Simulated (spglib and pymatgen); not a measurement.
V5Ga3 in P6₃/mcm

Space group P6₃/mcm (No. 193); a = b = 7.351 Å, c = 4.905 Å, α = β = 90.00°, γ = 120.00°

| atom | site | symmetry | x | y | z |
|---|---|---|---|---|---|
| V | 4d | 3.2 | 0.3333 | 0.6667 | 0.0000 |
| V | 6g | m2m | 0.2431 | 0.2431 | 0.2500 |
| Ga | 6g | m2m | 0.6058 | 0.6058 | 0.2500 |

**Question.** Decompose the zone-centre vibrations into irreducible representations and say which are IR or Raman active.

**Answer.** Point group 6/mmm, 16 atoms in the primitive cell, 48 modes. Γ = 2A1g + 3A2g + B1g + 2B2g + 3E1g + 5E2g + 3A2u + 3B1u + 2B2u + 5E1u + 3E2u. Acoustic: A2u + E1u. IR active: 2A2u + 4E1u. Raman active: 2A1g + 3E1g + 5E2g. Silent: 3A2g + B1g + 2B2g + 3B1u + 2B2u + 3E2u. (Labels as in phonopy's character tables, standard setting.)

**Question.** Which tensor components does the point group allow?

**Answer.** 
```
Quantity                                                                               Result
------------------------  -------------------------------------------------------------------
Point group                                                                             6/mmm
Centre of inversion                                                                       yes
Chiral (Sohncke) group                                                                     no
Spontaneous polarisation                                                            forbidden
Dielectric tensor                                       2 independent; non-zero ε11, ε22, ε33
Piezoelectric tensor                                                                 all zero
Elastic tensor            5 independent; non-zero C11, C12, C13, C22, C23, C33, C44, C55, C66
```

(Cartesian frame: a along x, b in the xy plane; Voigt indices.)

Coordinates from mp-1190304 of the Materials Project (computed, not measured). Worked out with spglib and pymatgen to 0.01 Å.
